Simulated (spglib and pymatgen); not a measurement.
YbB$_{2}$Ru$_{3}$ structure problem

A powder of YbB₂Ru₃ is hexagonal.

Simulated powder pattern, Cu Kα1, λ = 1.54056 Å (kinematic, ideal powder, no thermal factors, no anomalous dispersion; the 18 strongest lines at most, above 1 %, up to 2θ = 90°):

```json
[
 {"2θ (°)": "18.40", "I/Imax (%)": "7.8"},
 {"2θ (°)": "30.29", "I/Imax (%)": "3.8"},
 {"2θ (°)": "32.15", "I/Imax (%)": "5.0"},
 {"2θ (°)": "35.67", "I/Imax (%)": "73"},
 {"2θ (°)": "37.30", "I/Imax (%)": "100"},
 {"2θ (°)": "44.75", "I/Imax (%)": "45"},
 {"2θ (°)": "48.78", "I/Imax (%)": "7.4"},
 {"2θ (°)": "50.05", "I/Imax (%)": "1.8"},
 {"2θ (°)": "59.63", "I/Imax (%)": "33"},
 {"2θ (°)": "63.00", "I/Imax (%)": "7.6"},
 {"2θ (°)": "66.21", "I/Imax (%)": "14"},
 {"2θ (°)": "67.26", "I/Imax (%)": "19"},
 {"2θ (°)": "72.50", "I/Imax (%)": "1.0"},
 {"2θ (°)": "75.52", "I/Imax (%)": "1.3"},
 {"2θ (°)": "75.55", "I/Imax (%)": "25"},
 {"2θ (°)": "78.53", "I/Imax (%)": "15"},
 {"2θ (°)": "79.51", "I/Imax (%)": "11"},
 {"2θ (°)": "87.39", "I/Imax (%)": "1.3"}
]
```

### Question
Index the lines and give the lattice centring and cell parameters.

### Answer
Centring P, a = b = 5.5633 Å, c = 2.9484 Å, α = β = 90.00°, γ = 120.00°. Lines: 18.40° (1 0 -1 0), 30.29° (0001), 32.15° (1 1 -2 0), 35.67° (1 0 -1 1), 37.30° (2 0 -2 0), 44.75° (1 1 -2 1), 48.78° (2 0 -2 1), 50.05° (2 1 -3 0), 59.63° (2 1 -3 1), 63.00° (0002), 66.21° (3 0 -3 1), 67.26° (2 2 -4 0), 72.50° (1 1 -2 2), 75.52° (2 2 -4 1), 75.55° (2 0 -2 2), 78.53° (3 1 -4 1), 79.51° (4 0 -4 0), 87.39° (4 0 -4 1). The structure behind the pattern has space group P6/mmm (No. 191); the lines alone need not fix it.

Structure: Materials Project mp-3268, relaxed with DFT. By spglib and pymatgen, symprec 0.01 Å.
